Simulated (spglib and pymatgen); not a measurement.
## YSeF in Pnma

```cif
data_F4Se4Y4
_chemical_formula_sum 'Y4 Se4 F4'
_space_group_name_H-M_alt 'Pnma'
_space_group_IT_number 62
_space_group_name_Hall '-P 2ac 2n'
_cell_length_a 11.47458
_cell_length_b 4.08845
_cell_length_c 5.59974
_cell_angle_alpha 90.000
_cell_angle_beta 90.000
_cell_angle_gamma 90.000
loop_
_atom_site_label
_atom_site_type_symbol
_atom_site_symmetry_multiplicity
_atom_site_Wyckoff_symbol
_atom_site_fract_x
_atom_site_fract_y
_atom_site_fract_z
_atom_site_occupancy
Y1 Y 4 c 0.14556 0.25000 0.48650 1
Se1 Se 4 c 0.16905 0.25000 0.98685 1
F1 F 4 c 0.05690 0.75000 0.47990 1
```

Q: Describe the stacking of atomic layers parallel to (100) and the surface mesh of an ideal cut.

A: Surface mesh 4.088 Å × 5.600 Å, angle 90.0°, area 22.89 Å². The stacking repeats (up to a lateral shift) every 11.475 Å. Layers (atoms within 0.1 Å grouped), per mesh:

```
layer  height (Å)  atoms  gap to next (Å)
-----  ----------  -----  ---------------
1            0.00     Se             0.27
2            0.27      Y             1.02
3            1.29      F             1.31
4            2.59      F             1.02
5            3.61      Y             0.27
6            3.88     Se             1.86
7            5.74     Se             0.27
8            6.01      Y             1.02
9            7.02      F             1.31
10           8.33      F             1.02
11           9.35      Y             0.27
12           9.62     Se             1.86
```

Coordinates from mp-1187888 of the Materials Project (computed, not measured). Worked out with spglib and pymatgen to 0.01 Å.
